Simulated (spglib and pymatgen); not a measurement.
## KVHSe$_{2}$O$_{7}$ structure problem

```cif
data_H2K2O14Se4V2
_chemical_formula_sum 'K2 V2 H2 Se4 O14'
_space_group_name_H-M_alt 'P21/m'
_space_group_IT_number 11
_space_group_name_Hall '-P 2yb'
_cell_length_a 4.15925
_cell_length_b 10.62279
_cell_length_c 7.95907
_cell_angle_alpha 90.000
_cell_angle_beta 96.838
_cell_angle_gamma 90.000
loop_
_space_group_symop_operation_xyz
  'x, y, z'
  '-x, -y, -z'
  '-x, y+1/2, -z'
  'x, -y+1/2, z'
loop_
_atom_site_label
_atom_site_type_symbol
_atom_site_symmetry_multiplicity
_atom_site_Wyckoff_symbol
_atom_site_fract_x
_atom_site_fract_y
_atom_site_fract_z
_atom_site_occupancy
K1 K 2 e 0.10010 0.75000 0.55290 1
V1 V 2 e 0.05050 0.25000 0.94260 1
H1 H 2 d 0.50000 0.50000 0.50000 1
Se1 Se 4 f 0.29050 0.01130 0.18950 1
O1 O 2 e 0.54740 0.75000 0.04790 1
O2 O 4 f 0.98410 0.11710 0.11950 1
O3 O 4 f 0.07290 0.62080 0.23950 1
O4 O 4 f 0.38480 0.07350 0.39210 1
```

### Question
Compute the powder pattern for Fe Kα radiation (λ = 1.93735 Å).

### Answer
Simulated powder pattern, Fe Kα, λ = 1.93735 Å (kinematic, ideal powder, no thermal factors, no anomalous dispersion; the 30 strongest lines at most, above 1 %, up to 2θ = 90°):

```csv
2θ (°),d (Å),I/Imax (%),hkl
14.08,7.902,84,(001)
21.02,5.311,27,(020)
27.13,4.130,11,(100)
29.12,3.853,80,(-1 0 1)
30.33,3.703,13,(012)
31.02,3.622,11,(-1 1 1)
32.20,3.493,26,(101)
34.57,3.260,39,(120)
34.89,3.231,8.5,(031)
35.58,3.170,100,(022)
36.19,3.119,73,(-1 2 1)
37.14,3.042,19,(-1 0 2)
38.77,2.919,55,(121)
42.78,2.656,28,(040)
43.10,2.637,11,(032)
43.15,2.634,17,(003)
47.48,2.406,16,(122)
48.47,2.360,25,(023)
49.65,2.307,8.2,(-1 3 2)
54.54,2.114,18,(141)
57.92,2.000,30,(-1 4 2)
60.44,1.925,22,(220)
60.62,1.919,13,(-2 2 1)
66.59,1.765,12,(-1 2 4)
72.24,1.643,10,(-2 2 3)
73.27,1.623,8.6,(124)
73.67,1.616,11,(062)
75.67,1.579,8.8,(161)
78.04,1.539,9.0,(203)+(-1 0 5)
83.18,1.459,11,(242)
```

Coordinates from mp-644015 of the Materials Project (computed, not measured). By spglib and pymatgen, symprec 0.01 Å.
